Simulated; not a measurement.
# Structural relaxation of random alloy of the MnP-type NiSi-NiGe line, x = 0.75 (64 atoms)

How does random alloy of the MnP-type NiSi-NiGe line, x = 0.75 (64 atoms) relax, and what do bonds, charges and levels look like afterwards?

Program: an electronic-structure code. Level of theory: Kohn-Sham DFT, PBE, PAW (set soft_2), plane waves. Results are calculated unless marked as measured.

**1. The starting structure**

The cell holds 64 atoms: 32 Ni, 8 Si and 24 Ge. Its edges and angles: a = 10.725 Å, b = 6.865 Å, c = 11.590 Å, α = 90.0°, β = 90.0°, γ = 90.0°. It derives from SiNi (MnP-type NiSi-NiGe) and NiGe, repeated 2×2×2. MnP-type NiSi-NiGe: 64 atoms, 24 of 32 Si sites given to Ge at random, cell and internal coordinates interpolated linearly between the end members (Vegard's rule); not relaxed, displaced by a Gaussian of 0.02 Å. Lattice constants are starting values near those of PBE.

What the set-up can't give: The host structure and its lattice constant were typed by rule, without a check against the phase diagram. The main run has no spin polarisation, so moments on Ni can't form in it, and no Hubbard term.

**2. Single point at the start**

The forces at the start show how far the geometry lies from a minimum of this functional.

The input, input.yaml:

```yaml
crystal:
  lattice:
    - [10.725, 0.0, 0.0]
    - [0.0, 6.865, 0.0]
    - [0.0, 0.0, 11.59]
  atoms:
    - { symbol: Ni, position: [0.00693, 0.12322, 0.09284] }
    - { symbol: Ni, position: [0.2441, 0.37752, 0.33978] }
    - { symbol: Ni, position: [0.49935, 0.37278, 0.4068] }
    - { symbol: Ni, position: [0.25343, 0.12926, 0.15269] }
    - { symbol: Si, position: [0.0889, 0.12388, 0.29526] }
    - { symbol: Ge, position: [0.15845, 0.3745, 0.04179] }
    - { symbol: Ge, position: [0.41058, 0.3767, 0.2048] }
    - { symbol: Si, position: [0.34163, 0.12763, 0.45757] }
    - { symbol: Ni, position: [0.00558, 0.12301, 0.59354] }
    - { symbol: Ni, position: [0.24435, 0.37422, 0.84467] }
    - { symbol: Ni, position: [0.49481, 0.37384, 0.90506] }
    - { symbol: Ni, position: [0.25232, 0.12304, 0.65623] }
    - { symbol: Si, position: [0.08742, 0.12568, 0.79616] }
    - { symbol: Ge, position: [0.16188, 0.37444, 0.54177] }
    - { symbol: Si, position: [0.40911, 0.37993, 0.70679] }
    - { symbol: Ge, position: [0.33831, 0.12556, 0.96032] }
    - { symbol: Ni, position: [0.00412, 0.6268, 0.09427] }
    - { symbol: Ni, position: [0.24544, 0.87167, 0.34315] }
    - { symbol: Ni, position: [0.49571, 0.87671, 0.4077] }
    - { symbol: Ni, position: [0.25564, 0.62583, 0.15778] }
    - { symbol: Ge, position: [0.08809, 0.62865, 0.29419] }
    - { symbol: Si, position: [0.15994, 0.87642, 0.04317] }
    - { symbol: Ge, position: [0.41261, 0.87943, 0.21047] }
    - { symbol: Ge, position: [0.3369, 0.62079, 0.45583] }
    - { symbol: Ni, position: [0.0042, 0.62755, 0.59429] }
    - { symbol: Ni, position: [0.24233, 0.87411, 0.84518] }
    - { symbol: Ni, position: [0.49653, 0.87722, 0.90587] }
    - { symbol: Ni, position: [0.25353, 0.62554, 0.65696] }
    - { symbol: Ge, position: [0.08987, 0.62535, 0.79214] }
    - { symbol: Ge, position: [0.1612, 0.87535, 0.54525] }
    - { symbol: Si, position: [0.41274, 0.87554, 0.70605] }
    - { symbol: Ge, position: [0.33831, 0.62623, 0.95683] }
    - { symbol: Ni, position: [0.50326, 0.12513, 0.09268] }
    - { symbol: Ni, position: [0.7474, 0.3737, 0.34586] }
    - { symbol: Ni, position: [0.99685, 0.37673, 0.40436] }
    - { symbol: Ni, position: [0.75422, 0.12716, 0.1546] }
    - { symbol: Ge, position: [0.589, 0.1251, 0.29093] }
    - { symbol: Ge, position: [0.66109, 0.37747, 0.04182] }
    - { symbol: Ge, position: [0.91115, 0.37118, 0.20663] }
    - { symbol: Ge, position: [0.83649, 0.12827, 0.45741] }
    - { symbol: Ni, position: [0.50385, 0.12274, 0.59595] }
    - { symbol: Ni, position: [0.74977, 0.36959, 0.84588] }
    - { symbol: Ni, position: [0.99914, 0.37598, 0.90418] }
    - { symbol: Ni, position: [0.75551, 0.12447, 0.65521] }
    - { symbol: Ge, position: [0.58721, 0.1266, 0.79467] }
    - { symbol: Ge, position: [0.65934, 0.37652, 0.54133] }
    - { symbol: Ge, position: [0.912, 0.37514, 0.70638] }
    - { symbol: Ge, position: [0.83931, 0.12753, 0.95799] }
    - { symbol: Ni, position: [0.50489, 0.6254, 0.09388] }
    - { symbol: Ni, position: [0.74725, 0.87568, 0.34493] }
    - { symbol: Ni, position: [0.99552, 0.86791, 0.40804] }
    - { symbol: Ni, position: [0.75798, 0.62629, 0.15608] }
    - { symbol: Si, position: [0.58925, 0.62465, 0.29333] }
    - { symbol: Si, position: [0.65841, 0.87349, 0.04158] }
    - { symbol: Ge, position: [0.91096, 0.87414, 0.20755] }
    - { symbol: Ge, position: [0.83917, 0.62787, 0.45707] }
    - { symbol: Ni, position: [0.50799, 0.61948, 0.59263] }
    - { symbol: Ni, position: [0.74778, 0.88237, 0.84332] }
    - { symbol: Ni, position: [0.99618, 0.87434, 0.90855] }
    - { symbol: Ni, position: [0.75336, 0.62698, 0.6557] }
    - { symbol: Ge, position: [0.58713, 0.62591, 0.79417] }
    - { symbol: Ge, position: [0.66291, 0.87468, 0.54223] }
    - { symbol: Ge, position: [0.91155, 0.8757, 0.70718] }
    - { symbol: Ge, position: [0.83936, 0.62838, 0.95734] }
kpoints:
  mp_grid: { grid: [2, 3, 2] }
hamiltonian:
  xc: pbe
scf:
  occupations: { method: fermi_dirac, width: 0.1 }
output:
  forces: true
```

Started as:

```sh
dft run input.yaml --threads 11 --pin off --max-ram 102400MiB --backend cuda --events-out ev --progress --plain --runs-dir out
```

Numbers of over 12 decimals in the logs are rounded to 6 here.

The log of the run:

```text
Engine: dft, x86_64-unknown-linux-gnu
Pseudopotentials: kind: paw
Pseudopotential: Ni, paw, valence charge 18, recommended cutoff 420 eV (normal), Ni.paw
Pseudopotential: Si, paw, valence charge 4, recommended cutoff 420 eV (normal), Si.paw
Pseudopotential: Ge, paw, valence charge 14, recommended cutoff 420 eV (normal), Ge.paw
[... 5 lines on functional and potentials left out ...]
device memory: the entry about to start is reckoned to put 31.4 GiB on a device that reports 78.6 GiB free
GPU FFT provider: cuFFT
GPU libraries: cuBLAS 13.8.2, cuFFT 12.4.0, cuSOLVER 12.3.4
Crystal: 64 atoms, lattice volume = 853.338 Å³
Basis set: ecut = 420 eV, 16695 PW (Γ), exchange–correlation on 144×96×160 points (8 copies of the dense FFT grid, shifted against one another)
Bands: 536, of which v1, the nominal top of the filled ones, is band 472 counted from 1 (471 counted from 0)
Symmetry: 1 space group operations
Space group: P1 (ITA 1), of the structure as read, at distance tolerance 9.5e-5 Å
k-points: 8 of 12 (time reversal used)
[... 7 lines on functional and potentials left out ...]
Initial density: superposition of atomic densities (neutral atoms: chi_scale 0, normalization atom), corrected by the library's trained network
Initial wavefunctions: pseudopotential atomic-orbital guess
GPU buffer pool allocated for 276480 grid points (all kernels)
GPU transforms: local potential and band sums: pruned to the plane-wave sphere, on 72×45×80
Functional: x = pbe(κ = 0.804, μ = 0.219515), c = pbe(β = 0.066725)
SCF iter   1: F=—  HF=-295058.610106 eV  |F-HF|=—  |Δ(HF+E_count)|=         —  Δρ=3.74e-3  dr2=6.75e-2  ethr=1.77e-3  ⟨swp⟩=5.0  Hψ=14681  notcnv=0  defer=97
preconditioner: auto → Kerker (q_TF=auto, 2.775 Å⁻¹)  [metal: Δε(μ)=0.004 eV  Ē_g=13.597 eV  σ=0.100 eV  W_gap=0.01  n_scr=304 (ndim 8)  ℏωp=33.3 eV  f_vac=0.000  D(μ)=15.37/eV (n_scr^D=74)]
SCF iter   2: F=—  HF=-295058.603663 eV  |F-HF|=—  |Δ(HF+E_count)|=   6.44e-3  Δρ=1.78e-3  dr2=2.35e-2  ethr=7.15e-6  ⟨swp⟩=2.0  Hψ=7390  notcnv=0  defer=98
SCF iter   3: F=—  HF=-295058.608580 eV  |F-HF|=—  |Δ(HF+E_count)|=   4.92e-3  Δρ=4.29e-4  dr2=4.51e-3  ethr=2.49e-6  ⟨swp⟩=1.6  Hψ=4143  notcnv=0  defer=98
SCF iter   4: F=—  HF=-295058.613370 eV  |F-HF|=—  |Δ(HF+E_count)|=   4.79e-3  Δρ=1.58e-4  dr2=6.64e-4  ethr=4.78e-7  ⟨swp⟩=1.9  Hψ=4578  notcnv=0  defer=98
SCF iter   5: F=—  HF=-295058.603030 eV  |F-HF|=—  |Δ(HF+E_count)|=   1.03e-2  Δρ=7.06e-5  dr2=1.22e-4  ethr=7.04e-8  ⟨swp⟩=2.0  Hψ=5513  notcnv=0  defer=98
SCF iter   6: F=—  HF=-295058.609808 eV  |F-HF|=—  |Δ(HF+E_count)|=   6.78e-3  Δρ=4.30e-5  dr2=2.93e-5  ethr=1.29e-8  ⟨swp⟩=2.0  Hψ=5731  notcnv=0  defer=98
SCF iter   7: F=—  HF=-295058.609874 eV  |F-HF|=—  |Δ(HF+E_count)|=   6.61e-5  Δρ=1.39e-5  dr2=2.63e-6  ethr=3.10e-9  ⟨swp⟩=2.2  Hψ=7015  notcnv=0  defer=98
SCF iter   8: F=—  HF=-295058.609874 eV  |F-HF|=—  |Δ(HF+E_count)|=   3.92e-7  Δρ=4.64e-6  dr2=3.22e-7  ethr=2.78e-10  ⟨swp⟩=2.0  Hψ=7234  notcnv=0  defer=98
SCF iter   9: F=-295058.609874 eV  HF=-295058.609874 eV  |F-HF|=1.33e-7  |Δ(HF+E_count)|=   2.92e-8  Δρ=2.24e-6  dr2=9.65e-8  ethr=1.06e-11  ⟨swp⟩=4.0  Hψ=13480  notcnv=0
SCF 1 converged in 9 iterations: F = -295058.609874 eV  dr2 = 9.65e-8
  greatest PAW one-centre occupation: 1.001 electrons in one spin orbital (limit 2), on the Ni atom at site 41 (counted from 0), in its partial waves of l = 1
SCF converged after 9 iterations
Free energy (F): -295058.609874 eV
Harris-Foulkes:  -295058.609874 eV  (|F-HF|=1.33e-7)
Internal energy: -295058.063010 eV  (E = F + TS)
E sigma→0 (E₀):  -295058.336442 eV
Entropy (-TS):   -0.546864 eV (-8.545 meV/atom)
Fermi energy:    14.936456 eV
--- Per-component energies (eV) ---
  E_band       = -12347.558390
  E_kinetic    = 12128.266253
  E_local      = -182008.182236  (includes V_loc(G=0)·N_el)
  E_nonlocal   = 30637.927493
  E_hartree    = 78421.266570
  E_xc         = -5001.786784
  E_vxc        = -5470.501245  (∫ρ·V_xc dr)
  E_paw        = -104804.481989  (= ΣΔE_a)
  E_vpaw       = -24477.662641  (= ΣTr[D̂ρ^β])
  E_aug_tail   = 0.025049  (compensation charges beyond the density's cutoff)
  E_ewald      = -124431.097367
  E_smearing   = -0.546864  (= −TS)
  E_closure    = 0.000000  (closes the sum)
  Σ components = -295058.609874   (vs F -295058.609874, Δ=0.00e0)
--- Forces (eV/Å), atoms counted from 1 ---
  atom   1  Ni     0.12096083    -0.28348801     0.17943921
  atom   2  Ni     0.10704220    -0.79410867     0.21289200
  atom   3  Ni    -0.41062402     0.15246451    -0.21258199
  atom   4  Ni    -0.57499318    -0.53823263     0.74864935
  atom   5  Si     0.57398466    -0.05763041    -0.20704137
  atom   6  Ge    -0.30628493     0.32560398     0.21058930
  atom   7  Ge    -0.29479646     0.10286577     0.30078673
  atom   8  Si     0.19120254    -0.11138582    -0.00512596
  atom   9  Ni    -0.01680457     0.13293000     0.12502755
  atom  10  Ni     0.27403184    -0.26505873    -0.69764830
  atom  11  Ni    -0.17991952     0.14888916     0.02111843
  atom  12  Ni     0.42756930     0.15737566     0.47355862
  atom  13  Si     0.62144453    -0.12982193    -0.33821829
  atom  14  Ge    -0.44969981    -0.19153850    -0.03438798
[...]
atom  63  Ge    -0.37336643     0.16118825     0.15039638
  atom  64  Ge     0.28862435     0.04650758    -0.05802662
  max |Σ_I F_I| component: 3.83e-6 eV/Å
```

Wall time 3.2 s (1 × NVIDIA H100 80GB HBM3 with 11 threads of AMD EPYC 7R13 (Zen 3), shared host); peak memory 1.4 GiB.

The column dr2 measures how far the density is from self-consistency, as an energy; F and HF (Harris–Foulkes) agree once it is small.

That memory is the host's; the program planned up to 31.4 GiB on the GPU.

Read from the output:

```yaml
free_energy: -295058.6099 eV
free_energy_per_atom: -4610.2908 eV/atom
scf_cycles: 9
r_m_s_force_component: 0.3497 eV/Å
longest_force: 1.087 eV/Å
fermi_energy: 14.94 eV
```

The r.m.s. force component of 0.35 eV/Å sets the starting point.

Length of the force by element:

```
element  coordination  atoms  mean length of the force (eV/Å)  spread  least   most
     Ge           all     24                            0.566   0.180  0.264   1.03
     Ni           all     32                            0.582   0.246  0.151   1.09
     Si           all      8                            0.496   0.189  0.221  0.719
```

**3. Cell and atoms relaxed**

Cell and atoms are freed together, to release stress as well as forces.

Changes to input.yaml since step 2:

```diff
@@ -15 +15,5 @@
   forces: true
+relax:
+  f_tol: 0.04
+  max_steps: 150
+  cell: {}
```

The log of the run:

```text
[...]
GPU FFT provider: cuFFT
GPU libraries: cuBLAS 13.8.2, cuFFT 12.4.0, cuSOLVER 12.3.4
Crystal: 64 atoms, lattice volume = 853.338 Å³
Basis set: ecut = 420 eV, 16695 PW (Γ), exchange–correlation on 144×96×160 points (8 copies of the dense FFT grid, shifted against one another)
Bands: 567, of which v1, the nominal top of the filled ones, is band 472 counted from 1 (471 counted from 0)
Symmetry: 1 space group operations
[...]
k-points: 8 of 12 (time reversal used)
[...]
GPU buffer pool allocated for 276480 grid points (all kernels)
[...]
SCF iter   1: F=—  HF=-295058.608299 eV  |F-HF|=—  |Δ(HF+E_count)|=         —  Δρ=3.74e-3  dr2=6.75e-2  ethr=1.77e-3  ⟨swp⟩=5.0  Hψ=15341  notcnv=0  defer=134
[...]
SCF iter  10: F=-295058.609874 eV  HF=-295058.609874 eV  |F-HF|=2.00e-8  |Δ(HF+E_count)|=   1.47e-8  Δρ=1.36e-6  dr2=2.00e-8  ethr=1.06e-11  ⟨swp⟩=3.0  Hψ=12133  notcnv=0
SCF 1 converged in 10 iterations: F = -295058.609874 eV  dr2 = 2.00e-8
[...]
relax step   1: F+E_penalty+E_count = -295058.60987361 eV  Δ(F+E_penalty+E_count) = +0.000e0 eV  max|allowed force component| = 1.005e0 eV/Å  Δτ_max = 0.0000 Å  P = -0.117 GPa  Ω = 853.338 Å³  (10 SCF iters, dr2 threshold 1.00e-7 eV, accepted)
[...]
relax step   2: F+E_penalty+E_count = -295059.45510364 eV  Δ(F+E_penalty+E_count) = -8.452e-1 eV  max|allowed force component| = 5.859e-1 eV/Å  Δτ_max = 0.0740 Å  P = -0.372 GPa  Ω = 854.994 Å³  energy of the carried Pulay correction = -5.415e-4 eV  (8 SCF iters, dr2 threshold 6.40e-6 eV, accepted)
[...]
relax step   3: F+E_penalty+E_count = -295059.84082996 eV  Δ(F+E_penalty+E_count) = -3.857e-1 eV  max|allowed force component| = 2.101e-1 eV/Å  Δτ_max = 0.1843 Å  P = -0.467 GPa  Ω = 858.404 Å³  energy of the carried Pulay correction = -1.653e-3 eV  (9 SCF iters, dr2 threshold 6.40e-6 eV, accepted)
[...]
relax step   4: F+E_penalty+E_count = -295059.89421760 eV  Δ(F+E_penalty+E_count) = -5.339e-2 eV  max|allowed force component| = 5.909e-2 eV/Å  Δτ_max = 0.0723 Å  P = +0.227 GPa  Ω = 853.106 Å³  energy of the carried Pulay correction = +7.595e-5 eV  (8 SCF iters, dr2 threshold 2.76e-6 eV, accepted)
[...]
relax step   5: F+E_penalty+E_count = -295059.89628257 eV  Δ(F+E_penalty+E_count) = -2.065e-3 eV  max|allowed force component| = 3.712e-3 eV/Å  Δτ_max = 0.0110 Å  P = +0.012 GPa  Ω = 854.504 Å³  energy of the carried Pulay correction = -3.811e-4 eV  (7 SCF iters, dr2 threshold 2.18e-7 eV, accepted)
[...]
relax step   6: F+E_penalty+E_count = -295059.89667524 eV  Δ(F+E_penalty+E_count) = -3.927e-4 eV  max|allowed force component| = 3.731e-3 eV/Å  Δτ_max = 0.0000 Å  P = +0.013 GPa  Ω = 854.504 Å³  stress off target by 3.64e-2 GPa  SCF on the basis re-selected at this cell (its energy is not comparable with the rows above)  (7 SCF iters)
basis re-selected at this cell: Δ(F+E_penalty+E_count) = -3.927e-4 eV, ΔP = +0.001 GPa vs the last step (what re-selecting the basis moved, of the pressure what is left beyond the Pulay correction that the steps carried, after the strain that the cell walked since its last selection, [...]
SCF converged after 7 iterations
Free energy (F): -295059.896675 eV
[...]
Internal energy: -295059.384969 eV  (E = F + TS)
E sigma→0 (E₀):  -295059.640822 eV
Entropy (-TS):   -0.511706 eV (-7.995 meV/atom)
Fermi energy:    14.957722 eV
[...]
--- Forces (eV/Å), atoms counted from 1 ---
  atom   1  Ni    -0.00061133    -0.00068802    -0.00097606
  atom   2  Ni    -0.00121468    -0.00066439    -0.00002570
  atom   3  Ni    -0.00098331    -0.00174479    -0.00097171
  atom   4  Ni     0.00305513    -0.00306287     0.00167783
  atom   5  Si    -0.00002971    -0.00118784    -0.00047554
  atom   6  Ge     0.00140491    -0.00342410    -0.00014302
  atom   7  Ge     0.00007387    -0.00036608    -0.00081199
  atom   8  Si    -0.00130475    -0.00029922    -0.00336322
  atom   9  Ni     0.00359312     0.00025038    -0.00054389
  atom  10  Ni     0.00077762     0.00119338     0.00283409
  atom  11  Ni    -0.00117139    -0.00006004     0.00013116
  atom  12  Ni     0.00026135     0.00098728    -0.00058798
  atom  13  Si     0.00095564    -0.00099949    -0.00023791
  atom  14  Ge    -0.00000363    -0.00263981     0.00153015
[...]
atom  63  Ge    -0.00108516    -0.00044028    -0.00015567
  atom  64  Ge    -0.00241404     0.00048018    -0.00114078
  max |Σ_I F_I| component: 1.76e-6 eV/Å
--- Stress (GPa, compression-positive) ---
        0.036402      -0.000600      -0.000866
       -0.000600      -0.008388       0.001209
       -0.000866       0.001209       0.011640
  P = ⅓ Tr σ = 0.0132 GPa (0.132 kbar)
--- Band table (eV; the first three rows and the last of 8) ---
[...]
--- Relaxed structure (5 steps of the walk, 5 accepted, 1 SCFs on fresh bases) ---
  F+E_penalty+E_count = -295059.89667524 eV   max|allowed force component| = 3.731e-3 eV/Å   (the final SCF, on the basis selected at the relaxed cell)
  cell:  # Å, volume = 854.5036 Å³
    - [10.802108, 0.000206706, 0.00133094]
    - [0.000132311, 6.775148, 0.000830466]
    - [0.00143829, 0.00140205, 11.675799]
  atoms:
    - { symbol: Ni, position: [0.00714953, 0.117684, 0.096324] }
    - { symbol: Ni, position: [0.247601, 0.355221, 0.345249] }
    - { symbol: Ni, position: [0.495405, 0.376682, 0.404251] }
    - { symbol: Ni, position: [0.248065, 0.117413, 0.156078] }
[...]
- { symbol: Ge, position: [0.846658, 0.627152, 0.958893] }
```

Elapsed: 13 s, on 1 × NVIDIA H100 80GB HBM3 with 11 threads; peak memory 1.5 GiB; 59 s of CPU time.

That memory is the host's; the program planned up to 32.1 GiB on the GPU.

The program notes that the band table was not solved further than the SCF left it.

Relaxation path:

```
step  energy less that of the first step (eV)  largest force component (eV/Å)  pressure (GPa)  volume (Å³)
   1                                   0.0000                          1.0049           -0.12       853.34
   2                                  -0.8452                          0.5859           -0.37       854.99
   3                                  -1.2310                          0.2101           -0.47       858.40
   4                                  -1.2843                          0.0591            0.23       853.11
   5                                  -1.2864                          0.0037            0.01       854.50
  6*                                  -1.2868                          0.0037            0.01       854.50
```

Relaxation steps marked * repeat the geometry before them on a plane-wave basis chosen anew for their cell, so energy and pressure can jump there.

```
     cell as run  before   after  change
           a (Å)  10.725  10.802  +0.7 %
           b (Å)   6.865   6.775  -1.3 %
           c (Å)  11.590  11.676  +0.7 %
           α (°)   90.00   89.99  -0.0 %
           β (°)   90.00   89.99  -0.0 %
volume (Å³/atom)   13.33   13.35  +0.1 %
```

The atoms that moved most (Å, as changes of fractional coordinates times the final cell):

```
atom      dx      dy      dz  length
 Ni2   0.038  -0.151   0.064   0.168
Ni18   0.013   0.155   0.040   0.161
Ni57  -0.133   0.044   0.077   0.160
Si13   0.094  -0.001  -0.096   0.135
Ni52  -0.125   0.049   0.002   0.135
Ni51   0.053   0.114  -0.042   0.133
Ni59   0.097   0.076  -0.033   0.127
Ge21   0.106  -0.022   0.003   0.108
```

The relaxation changed the energy by -20.1 meV/atom, and atoms moved by 0.081 Å r.m.s., 0.17 Å at most.

**4. Structure statistics after relaxation**

Density 7.47 g/cm³, 13.35 Å³ an atom.

Pair distribution functions g(r), in bins of 0.2 Å:

```
r (Å)  total  Ni-Ni  Ni-Ge  Ni-Si  Ge-Ge  Ge-Si  Si-Si
 2.20   0.13   0.00   0.00   1.02   0.00   0.00   0.00
 2.40   4.72   0.00   9.18  10.33   0.00   0.00   0.00
 2.60   0.76   0.65   1.59   0.00   0.00   0.00   0.00
 2.80   1.84   4.66   0.00   0.00   2.35   3.66   0.00
 3.00   0.04   0.15   0.00   0.00   0.00   0.00   0.00
 3.20   0.20   0.57   0.00   0.00   0.33   0.17   0.00
 3.40   2.01   0.98   0.00   0.00   7.03   7.05   7.27
 3.60   0.37   0.32   0.63   0.29   0.00   0.14   0.00
 3.80   0.33   0.00   0.16   0.48   0.71   0.94   1.42
 4.00   1.11   1.33   1.31   1.22   0.69   0.46   0.00
 4.20   2.07   2.28   2.96   3.12   0.00   0.00   0.00
 4.40   1.11   4.29   0.09   0.00   0.00   0.00   0.00
 4.60   0.35   0.19   0.49   0.50   0.00   0.41   1.46
 4.80   1.16   0.00   0.85   1.52   2.77   2.60   0.95
 5.00   1.01   0.00   2.21   1.50   0.00   0.00   0.00
 5.20   0.43   0.05   0.87   0.73   0.00   0.00   0.00
 5.40   1.10   0.82   1.38   1.46   0.81   0.73   0.73
 5.60   1.02   0.54   1.10   1.12   1.26   1.49   1.03
 5.80   1.71   1.25   0.87   0.93   3.88   3.76   3.46
 6.00   0.59   0.70   0.54   0.55   0.50   0.60   0.91
 6.20   0.64   1.07   0.21   0.14   1.12   1.02   1.39
 6.40   1.24   2.46   0.68   0.84   1.05   1.05   1.04
 6.60   1.21   1.43   1.66   1.55   0.05   0.24   0.00
 6.80   1.79   2.39   1.76   1.52   1.52   1.08   1.85
 7.00   0.47   0.36   0.31   0.55   0.73   0.88   0.66
 7.20   0.79   0.39   1.23   1.38   0.18   0.30   0.60
 7.40   0.80   0.49   1.05   0.89   0.81   0.52   0.78
 7.60   1.01   0.26   1.12   1.01   1.57   1.76   0.74
```

(Continued in part 2 of 3.)

[Logs are printed without paths, hosts, clocks, repeated set-up lines and the standing remarks that a program may print on its own settings, such as how far it seeks lower states.]

[Hosts, paths, dates, database ids (printed as entryN), source tags and the programs' standing remarks are cut or masked in the printed files.]
